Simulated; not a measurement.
# 1T-CaClBr monolayer in a perpendicular field

Wanted: the out-of-plane response of the 1T-CaClBr monolayer. A positive field points along +c.

Main program and level: unnamed code; plane-wave DFT, PBE-D3(BJ), built-in PAW, in the first sound run; inputs show where later runs differ.

## 1. The structure

The cell holds 3 atoms: 1 Br, 1 Ca and 1 Cl. Its edges and angles: a = 4.016 Å, b = 4.016 Å, c = 21.135 Å, α = 90.0°, β = 90.0°, γ = 120.0°. Vacuum lies along c.

## 2. Relaxing the slab

The starting cell is a guess, so the in-plane lattice and the atoms are relaxed first, with the slab cut off from its images along the normal. The program lengthens the vector along the normal by itself, so c and the volume that it reports differ from the typed ones.

Contents of input.yaml:

```yaml
crystal:
  lattice:
    - [4.016226, 0.0, 0.0]
    - [-2.008113, 3.4781537433, 0.0]
    - [0.0, 0.0, 21.1347903358]
  atoms:
    - { symbol: Br, position: [0.6666666667, 0.3333333333, 0.4258381492] }
    - { symbol: Ca, position: [0.0, 0.0, 0.5076126207] }
    - { symbol: Cl, position: [0.3333333333, 0.6666666667, 0.5741618508] }
  periodic: [true, true, false]
kpoints:
  mp_grid: { grid: [12, 12, 1] }
hamiltonian:
  xc: pbe
  dispersion: d3bj
scf:
  occupations: { method: fermi_dirac, width: 0.05 }
  convergence: { dr2_threshold: 1.0e-09 }
relax:
  f_tol: 0.004
  max_steps: 90
  cell: {}
output:
  write_potential: true
  write_density: true
  volumetric_format: npy
```

Command:

```bash
$ dft run input.yaml --threads 2 --pin off --max-ram 3072MiB --backend cpu --events-out ev --progress --plain --runs-dir out
```

Numbers of over 12 decimals in the logs are rounded to 6 here.

Output:

```text
Warning: crystal.periodic: the lattice vector that does not repeat stood 0.000° off the slab's normal, 21.135 Å along it as the deck builds it. The run solves the slab on a vector along the normal, 30.070 Å long, with every atom where it was (on the deck's vector they left 18.00 Å outside them, and the widest stretch free of ions among them is 1.73 Å). A fractional position that the run reports is one of the run's ce [...]
Warning: relax.cell: scf.convergence.dr2_threshold = 1e-9 eV is looser than the 1.73890143259e-10 eV advised for a relaxation that steers and ends on the stress (1e-10 eV for each atom of the cell: 3, times the square of relax.cell.stress_2d_tol = 0.05 N/m over 13.1 Å (the atoms' height at the walk's start and 5 Å past either face), 3.807e-2 GPa, over a crystal's default 0.05). What an SCF threshold leaves in a stress goes as its square root, and in the free energy as the threshold itself, and one threshold admits the most on a small cell: [figures from the program's tests cut] Set scf.convergence.dr2_threshold to 1.73890143259e-10 eV or tighter. [rest of the remark cut]
crystal.periodic: the lattice vector that does not repeat stood 0.000° off the slab's normal, 21.135 Å along it as the deck builds it. The run solves the slab on a vector along the normal, 30.070 Å long, with every atom where it was (on the deck's vector they left 18.00 Å outside them, and the widest stretch free of ions among them is 1.73 Å). A fractional position that the run reports is one of the run's cell, which [...]
Engine: dft, aarch64-unknown-linux-gnu
Pseudopotentials: kind: paw
Pseudopotential: Br, paw, valence charge 7, recommended cutoff 420 eV (normal), Br.paw
Pseudopotential: Ca, paw, valence charge 10, recommended cutoff 420 eV (normal), Ca.paw
Pseudopotential: Cl, paw, valence charge 7, recommended cutoff 420 eV (normal), Cl.paw
Functional definition: PBE
  parameter kappa = 0.804
  parameter beta = 0.066725
  exchange = pbe_x(kappa = kappa, mu = beta*pi^2/3)
  correlation = pbe_c(beta = beta)
Crystal: 3 atoms, lattice volume = 420.044 Å³
Basis set: ecut = 420 eV, 8249 PW (Γ), exchange–correlation on 54×54×432 points (8 copies of the dense FFT grid, shifted against one another)
Bands: 16, of which v1, the nominal top of the filled ones, is band 12 counted from 1 (11 counted from 0)
Symmetry: 6 space group operations
Space group: P3m1 (ITA 156), of the structure as read, at distance tolerance 7.5e-5 Å
k-points: 19 of 144 (time reversal used)
Non-local potential: Br, projectors of the file, l = 0: 2, l = 1: 2, l = 2: 2
Non-local potential: Ca, projectors of the file, l = 0: 3, l = 1: 2, l = 2: 2
Non-local potential: Cl, projectors of the file, l = 0: 2, l = 1: 2, l = 2: 2
PAW form: soft (Blöchl's): semilocal exchange-correlation on the pseudo side does not see the compensation charge
PAW one-centre angular grid: Br, 110 points (default); XC on 64 Gauss nodes
PAW one-centre angular grid: Ca, 110 points (default); XC on 64 Gauss nodes
PAW one-centre angular grid: Cl, 110 points (default); XC on 64 Gauss nodes
Initial density: superposition of atomic densities (neutral atoms: chi_scale 0, normalization atom), corrected by the library's trained network
Initial wavefunctions: pseudopotential atomic-orbital guess
Functional: x = pbe(κ = 0.804, μ = 0.219515), c = pbe(β = 0.066725)
SCF iter   1: F=—  HF=-5686.678462 eV  |F-HF|=—  |Δ(HF+E_count)|=         —  Δρ=3.57e-4  dr2=1.78e-3  ethr=1.77e-3  ⟨swp⟩=19.2  Hψ=3893  notcnv=0
preconditioner: auto → none  [insulator: Δε(μ)=4.708 eV  Ē_g=10.467 eV  σ=0.050 eV  W_gap=1.00  n_scr=16 (ndim 8)  ℏωp=7.2 eV  f_vac=0.772  D(μ)=0.00/eV (n_scr^D=0)  ε∞_Penn≈1.5]
SCF iter   2: F=—  HF=-5686.679795 eV  |F-HF|=—  |Δ(HF+E_count)|=   1.33e-3  Δρ=2.58e-4  dr2=1.21e-3  ethr=7.42e-6  ⟨swp⟩=3.5  Hψ=890  notcnv=0
SCF iter   3: F=—  HF=-5686.679619 eV  |F-HF|=—  |Δ(HF+E_count)|=   1.76e-4  Δρ=1.17e-4  dr2=1.30e-4  ethr=5.04e-6  ⟨swp⟩=2.1  Hψ=375  notcnv=0
SCF iter   4: F=—  HF=-5686.679756 eV  |F-HF|=—  |Δ(HF+E_count)|=   1.37e-4  Δρ=6.36e-5  dr2=3.76e-5  ethr=5.43e-7  ⟨swp⟩=2.7  Hψ=510  notcnv=0
SCF iter   5: F=—  HF=-5686.679802 eV  |F-HF|=—  |Δ(HF+E_count)|=   4.62e-5  Δρ=2.70e-5  dr2=5.04e-6  ethr=1.57e-7  ⟨swp⟩=2.7  Hψ=452  notcnv=0
SCF iter   6: F=—  HF=-5686.679819 eV  |F-HF|=—  |Δ(HF+E_count)|=   1.70e-5  Δρ=6.78e-6  dr2=3.87e-7  ethr=2.10e-8  ⟨swp⟩=3.4  Hψ=607  notcnv=0
SCF iter   7: F=—  HF=-5686.679919 eV  |F-HF|=—  |Δ(HF+E_count)|=   9.97e-5  Δρ=1.90e-6  dr2=1.22e-8  ethr=1.61e-9  ⟨swp⟩=3.4  Hψ=589  notcnv=0
SCF iter   8: F=-5686.679919 eV  HF=-5686.679919 eV  |F-HF|=1.03e-9  |Δ(HF+E_count)|=   1.82e-8  Δρ=4.14e-7  dr2=4.29e-10  ethr=4.17e-12  ⟨swp⟩=9.2  Hψ=2529  notcnv=0
SCF 1 converged in 8 iterations: F = -5686.679919 eV  dr2 = 4.29e-10
  greatest PAW one-centre occupation: 0.995 electrons in one spin orbital (limit 2), on the Ca atom at site 1 (counted from 0), in its partial waves of l = 0
relax step   1: F+E_penalty+E_count = -5686.67991871 eV  Δ(F+E_penalty+E_count) = +0.000e0 eV  max|allowed force component| = 3.480e-1 eV/Å  Δτ_max = 0.0000 Å  P = +0.948 N/m  Ω = 420.044 Å³  fix = [c, alpha, beta]  reactions: c +0.000 N/m  (8 SCF iters, accepted)
Crystal: 3 atoms, lattice volume = 431.434 Å³
Basis set: ecut = 420 eV, 8405 PW (Γ), exchange–correlation on 54×54×432 points (8 copies of the dense FFT grid, shifted against one another)
Initial density: handed on by an earlier stage of this run
Initial wavefunctions: those handed on with the density
iter 1 solved again at ethr=7.18e-5 eV; its pass at ethr=3.10e-3 eV (dr2=1.72e-2 eV) is discarded
SCF iter   1: F=—  HF=-5686.707137 eV  |F-HF|=—  |Δ(HF+E_count)|=         —  Δρ=8.45e-4  dr2=1.83e-2  ethr=7.18e-5  ⟨swp⟩=2.6  Hψ=3076  notcnv=0
preconditioner: auto → none  [insulator: Δε(μ)=4.959 eV  Ē_g=10.449 eV  σ=0.050 eV  W_gap=1.00  n_scr=16 (ndim 8)  ℏωp=7.2 eV  f_vac=0.775  D(μ)=0.00/eV (n_scr^D=0)  ε∞_Penn≈1.5]
SCF iter   2: F=—  HF=-5686.706170 eV  |F-HF|=—  |Δ(HF+E_count)|=   9.67e-4  Δρ=8.60e-4  dr2=1.41e-2  ethr=7.18e-5  ⟨swp⟩=3.6  Hψ=614  notcnv=0
SCF iter   3: F=—  HF=-5686.702986 eV  |F-HF|=—  |Δ(HF+E_count)|=   3.18e-3  Δρ=3.00e-4  dr2=4.54e-4  ethr=5.86e-5  ⟨swp⟩=2.5  Hψ=607  notcnv=0
SCF iter   4: F=—  HF=-5686.702972 eV  |F-HF|=—  |Δ(HF+E_count)|=   1.46e-5  Δρ=7.98e-5  dr2=4.50e-5  ethr=1.89e-6  ⟨swp⟩=3.2  Hψ=583  notcnv=0
SCF iter   5: F=—  HF=-5686.702966 eV  |F-HF|=—  |Δ(HF+E_count)|=   6.09e-6  Δρ=2.87e-5  dr2=4.11e-6  ethr=1.88e-7  ⟨swp⟩=3.1  Hψ=556  notcnv=0
[...]
SCF iter   2: F=—  HF=-5686.710404 eV  |F-HF|=—  |Δ(HF+E_count)|=   1.30e-4  Δρ=2.57e-4  dr2=9.58e-4  ethr=5.95e-6  ⟨swp⟩=2.4  Hψ=487  notcnv=0
SCF iter   3: F=—  HF=-5686.710212 eV  |F-HF|=—  |Δ(HF+E_count)|=   1.92e-4  Δρ=1.12e-4  dr2=7.61e-5  ethr=3.99e-6  ⟨swp⟩=2.3  Hψ=465  notcnv=0
SCF iter   4: F=—  HF=-5686.710208 eV  |F-HF|=—  |Δ(HF+E_count)|=   3.57e-6  Δρ=2.95e-5  dr2=3.94e-6  ethr=3.17e-7  ⟨swp⟩=3.4  Hψ=566  notcnv=0
SCF iter   5: F=—  HF=-5686.710213 eV  |F-HF|=—  |Δ(HF+E_count)|=   4.11e-6  Δρ=9.70e-6  dr2=4.37e-7  ethr=1.64e-8  ⟨swp⟩=3.2  Hψ=607  notcnv=0
SCF iter   6: F=—  HF=-5686.710306 eV  |F-HF|=—  |Δ(HF+E_count)|=   9.33e-5  Δρ=2.53e-6  dr2=3.03e-8  ethr=1.82e-9  ⟨swp⟩=2.7  Hψ=508  notcnv=0
SCF iter   7: F=—  HF=-5686.710306 eV  |F-HF|=—  |Δ(HF+E_count)|=   7.05e-9  Δρ=7.27e-7  dr2=2.72e-9  ethr=1.26e-10  ⟨swp⟩=3.2  Hψ=591  notcnv=0
SCF iter   8: F=-5686.710306 eV  HF=-5686.710306 eV  |F-HF|=2.16e-10  |Δ(HF+E_count)|=  2.27e-11  Δρ=2.54e-7  dr2=1.90e-10  ethr=4.17e-12  ⟨swp⟩=10.6  Hψ=2158  notcnv=0
SCF 3 converged in 8 iterations: F = -5686.710306 eV  dr2 = 1.90e-10
relax step   3: F+E_penalty+E_count = -5686.71030587 eV  Δ(F+E_penalty+E_count) = -7.246e-3 eV  max|allowed force component| = 8.827e-2 eV/Å  Δτ_max = 0.0253 Å  P = +0.380 N/m  Ω = 438.833 Å³  energy of the carried Pulay correction = -1.549e-4 eV  fix = [c, alpha, beta]  reactions: c +0.000 N/m  (8 SCF iters, accepted)
[...]
relax step   4: F+E_penalty+E_count = -5686.71260924 eV  Δ(F+E_penalty+E_count) = -2.303e-3 eV  max|allowed force component| = 5.533e-2 eV/Å  Δτ_max = 0.0080 Å  P = -0.111 N/m  Ω = 446.526 Å³  energy of the carried Pulay correction = -2.163e-4 eV  fix = [c, alpha, beta]  reactions: c +0.000 N/m  (8 SCF iters, accepted)
[...]
relax step   5: F+E_penalty+E_count = -5686.71318748 eV  Δ(F+E_penalty+E_count) = -5.782e-4 eV  max|allowed force component| = 2.370e-3 eV/Å  Δτ_max = 0.0123 Å  P = -0.003 N/m  Ω = 446.520 Å³  energy of the carried Pulay correction = -2.163e-4 eV  fix = [c, alpha, beta]  reactions: c +0.000 N/m  (6 SCF iters, accepted)
Basis set: ecut = 420 eV, 8633 PW (Γ), exchange–correlation on 60×60×432 points (8 copies of the dense FFT grid, shifted against one another)
Initial wavefunctions: pseudopotential atomic-orbital guess (no wavefunctions were taken with the density)
iter 1 solved again at ethr=2.09e-5 eV; its pass at ethr=3.10e-3 eV (dr2=5.01e-3 eV) is discarded
SCF iter   1: F=—  HF=-5686.713259 eV  |F-HF|=—  |Δ(HF+E_count)|=         —  Δρ=2.11e-5  dr2=3.11e-7  ethr=2.09e-5  ⟨swp⟩=3.5  Hψ=4538  notcnv=0
eigensolver tolerance schedule: the retry pair's looser diagonalisation over-reported the residual by 16098.60 of it (diagonalisation noise at an unbounded share of the residual, at the tolerance the schedule requests for it); recorded, not acted on — ethr = c·dr2/N_el stays at c = 1.0e-1
preconditioner: auto → none  [insulator: Δε(μ)=5.129 eV  Ē_g=10.374 eV  σ=0.050 eV  W_gap=1.00  n_scr=16 (ndim 8)  ℏωp=7.0 eV  f_vac=0.776  D(μ)=0.00/eV (n_scr^D=0)  ε∞_Penn≈1.5]
SCF iter   2: F=—  HF=-5686.713381 eV  |F-HF|=—  |Δ(HF+E_count)|=   1.22e-4  Δρ=1.07e-5  dr2=1.95e-7  ethr=1.30e-9  ⟨swp⟩=5.3  Hψ=1130  notcnv=0
SCF iter   3: F=—  HF=-5686.713389 eV  |F-HF|=—  |Δ(HF+E_count)|=   8.44e-6  Δρ=6.03e-6  dr2=2.65e-8  ethr=8.14e-10  ⟨swp⟩=2.2  Hψ=444  notcnv=0
SCF iter   4: F=—  HF=-5686.713395 eV  |F-HF|=—  |Δ(HF+E_count)|=   5.52e-6  Δρ=2.50e-6  dr2=1.02e-8  ethr=1.11e-10  ⟨swp⟩=3.0  Hψ=622  notcnv=0
SCF iter   5: F=—  HF=-5686.713397 eV  |F-HF|=—  |Δ(HF+E_count)|=   1.77e-6  Δρ=8.73e-7  dr2=3.10e-9  ethr=4.26e-11  ⟨swp⟩=2.3  Hψ=439  notcnv=0
SCF iter   6: F=-5686.713397 eV  HF=-5686.713397 eV  |F-HF|=3.33e-8  |Δ(HF+E_count)|=   2.87e-7  Δρ=3.34e-7  dr2=4.75e-10  ethr=4.17e-12  ⟨swp⟩=14.9  Hψ=2575  notcnv=0
SCF 6 converged in 6 iterations: F = -5686.713397 eV  dr2 = 4.75e-10
relax step   6: F+E_penalty+E_count = -5686.71339684 eV  Δ(F+E_penalty+E_count) = -2.094e-4 eV  max|allowed force component| = 2.377e-3 eV/Å  Δτ_max = 0.0000 Å  P = -0.003 N/m  Ω = 446.520 Å³  fix = [c, alpha, beta]  reactions: c +0.000 N/m  stress off target by 2.91e-3 N/m on what of the cell is left free  SCF on the basis re-selected at this cell (its energy is not comparable with the rows above)  (6 SCF iters)
basis re-selected at this cell: Δ(F+E_penalty+E_count) = -2.094e-4 eV, ΔP = -0.000 N/m vs the last step (what re-selecting the basis moved, of the pressure what is left beyond the Pulay correction that the steps carried, after the strain that the cell walked since its last selection, with what the two solves' SCF thresholds leave and, on support functions, any second-order correction that the steps lacked; it is no measure of the basis error at this ecutwfc). The dense FFT grid was sized anew with the basis: this SCF ran on 30×30×216 points, the steps before it on 27×27×216, so part of this shift can come from that change (see relax.cell in the input reference). [rest of the remark cut]
WARN: The output density's exchange-correlation potential varies sharply where the density is thin. Do not read a vacuum level from v_tot or v_xc, or from such a field of the output density. On a cell that repeats whose density bears no net charge and no dipole along the vacuum's axis use v_es (v_loc + v_h of the components); under efield.dipole_correction with no amplitude use v_es + v_field, which holds any externa [...]
SCF converged after 6 iterations
Free energy (F): -5686.713397 eV
Harris-Foulkes:  -5686.713397 eV  (|F-HF|=3.33e-8)
Internal energy: -5686.713397 eV  (E = F + TS)
E sigma→0 (E₀):  -5686.713397 eV
Fermi energy:    -5.063686 eV
--- Per-component energies (eV) ---
  E_band       = -441.954398
  E_kinetic    = 573.301323
  E_local      = -22528.006786  (includes V_loc(G=0)·N_el)
  E_nonlocal   = 162.242830
  E_hartree    = 10910.849372
  E_xc         = -510.019948
  E_vxc        = -398.206207  (∫ρ·V_xc dr)
  E_paw        = -3764.278577  (= ΣΔE_a)
  E_vpaw       = -72.983760  (= ΣTr[D̂ρ^β])
  E_aug_tail   = 0.000084  (compensation charges beyond the density's cutoff)
  E_ewald      = 9469.683501
  E_disp       = -0.485196  (pairwise vdW)
  E_smearing   = -0.000000  (= −TS)
  E_closure    = -0.000000  (closes the sum)
  Σ components = -5686.713397   (vs F -5686.713397, Δ=0.00e0)
--- Forces (eV/Å), atoms counted from 1 ---
  atom   1  Br     0.00000000    -0.00000000     0.00083292
  atom   2  Ca     0.00000000     0.00000000    -0.00237879
  atom   3  Cl     0.00000000     0.00000000     0.00154182
  max |Σ_I F_I| component: 4.05e-6 eV/Å
--- 2D stress c σ (N/m, compression-positive) ---
       -0.002913       0.000000      -0.000000
        0.000000      -0.002913       0.000000
       -0.000000       0.000000      -0.000000
  P = ½ c Tr σ = -0.0029 N/m
--- Band table (eV; the first three rows and the last of 19) ---
  k-point 0: bands = [... 8 lower, -8.9330, -7.9909, -7.6300, -7.6300, -2.1153 (-2.1153°), -1.7511, -1.7511, -1.3207]
  k-point 1: bands = [... 8 lower, -8.9332, -7.9799, -7.7382, -7.6618, -1.9609 (-1.9609°), -1.7948 (-1.7948°), -1.6763, -1.2910]
  k-point 2: bands = [... 8 lower, -8.9347, -8.1455, -7.8369, -7.7449, -2.0269, -1.4742, -1.4589, -1.2115]
  k-point 18: bands = [... 8 lower, -9.1605, -8.4780, -8.4614, -8.1356, -1.4641, -1.4494, -1.1735, -0.2529]
  ° read free of the cell's end (the report's vacuum.weakly_bound_levels)
--- Relaxed structure (5 steps of the walk, 5 accepted, 1 SCFs on fresh bases) ---
  F+E_penalty+E_count = -5686.71339684 eV   max|allowed force component| = 2.377e-3 eV/Å   (the final SCF, on the basis selected at the relaxed cell)
  cell:  # Å, volume = 446.5198 Å³
    - [4.140868, 0, 0]
    - [-2.070434, 3.586097, 0]
    - [0, 0, 30.069581]
  atoms:
    - { symbol: Br, position: [0.666667, 0.333333, 0.301975] }
    - { symbol: Ca, position: [0, 0, 0.355967] }
    - { symbol: Cl, position: [0.333333, 0.666667, 0.401703] }
```

Wall time 2.7 min (2 threads of Arm Neoverse N1, shared host); peak memory 0.61 GiB.

Step by step:

| step | energy less that of the first step (eV) | largest force component (eV/Å) | volume (Å³) |
| --- | --- | --- | --- |
| 1 | 0.0000 | 0.3480 | 420.04 |
| 2 | -0.0231 | 0.1740 | 431.43 |
| 3 | -0.0304 | 0.0883 | 438.83 |
| 4 | -0.0327 | 0.0553 | 446.53 |
| 5 | -0.0333 | 0.0024 | 446.52 |
| 6* | -0.0335 | 0.0024 | 446.52 |

Relaxation steps marked * repeat the geometry before them on a plane-wave basis chosen anew for their cell, so energy and pressure can jump there.

Forces are held to the 6 operations that the run works with; a distortion that breaks them can't arise in this run.

| cell as run | before | after | change |
| --- | --- | --- | --- |
| a (Å) | 4.016 | 4.141 | +3.1 % |
| b (Å) | 4.016 | 4.141 | +3.1 % |

The atoms that moved most (Å, along periodic axes as changes of fractional coordinates times the final cell, across vacuum about the mean position):

| atom | dx | dy | dz | length |
| --- | --- | --- | --- | --- |
| Br1 | 0.000 | 0.000 | 0.080 | 0.080 |
| Cl3 | 0.000 | 0.000 | -0.056 | 0.056 |
| Ca2 | 0.000 | 0.000 | -0.025 | 0.025 |

Final coordinates:

```
Br Ca Cl
1.0
     4.14087    0.00000    0.00000
    -2.07043    3.58610    0.00000
     0.00000    0.00000   30.06958
Br Ca Cl
1 1 1
Direct
  0.66667 0.33333 0.30198
  0.00000 0.00000 0.35597
  0.33333 0.66667 0.40170
```

Numbers from this step:

| Quantity | Value |
| --- | --- |
| gap on the k-mesh | 5.129 eV |

The lattice constant a goes from 4.016 to 4.141 Å.

(Part 1 of 3 ends here.)

[Logs are printed without paths, hosts, clocks, repeated set-up lines and the standing remarks that a program may print on its own settings, such as how far it seeks lower states.]

[Hosts, paths, dates, database ids (printed as entryN), source tags and the programs' standing remarks are cut or masked in the printed files.]

[Maps of the electrostatic potential energy from the program leave out the sawtooth potential of an applied field or a dipole correction, so their vacuum need not be flat; planar profiles and work functions include it.]
